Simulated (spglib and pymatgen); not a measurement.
Simulated powder pattern, Cu Kα1, λ = 1.54056 Å (kinematic, ideal powder, no thermal factors, no anomalous dispersion; the 14 strongest lines at most, above 1 %, up to 2θ = 90°):

```
2θ (°)  I/Imax (%)
------  ----------
15.09           75
24.76           95
29.12           35
30.45           58
35.30          100
43.60           43
46.39           17
50.78           65
53.29           16
57.29           20
60.37           19
63.36           21
69.11           22
85.37           28
```

Question: To which candidate does the pattern belong?
(A) Rb2SnTe5, I4cm (No. 108), a = b = 8.9300 Å, c = 15.6986 Å, α = β = γ = 90.00°
(B) Rb2SnBr6, Fm-3m (No. 225), a = b = c = 10.7822 Å, α = β = γ = 90.00°
(C) Rb2SnCl6, Fm-3m (No. 225), a = b = c = 10.1624 Å, α = β = γ = 90.00°
(D) RbSn2Br5, I4/mcm (No. 140), a = b = 8.4724 Å, c = 15.0956 Å, α = β = γ = 90.00°

Answer: C, Rb2SnCl6, Fm-3m (No. 225), a = b = c = 10.1624 Å, α = β = γ = 90.00°

Other candidates: Rb2SnBr6, DFT-relaxed, Materials Project mp-569028; Rb2SnTe5, DFT-relaxed, Materials Project mp-1423122; RbSn2Br5, DFT-relaxed, Materials Project mp-567780.

Coordinates from mp-23059 of the Materials Project (computed, not measured). Analysis: spglib and pymatgen, 0.01 Å.
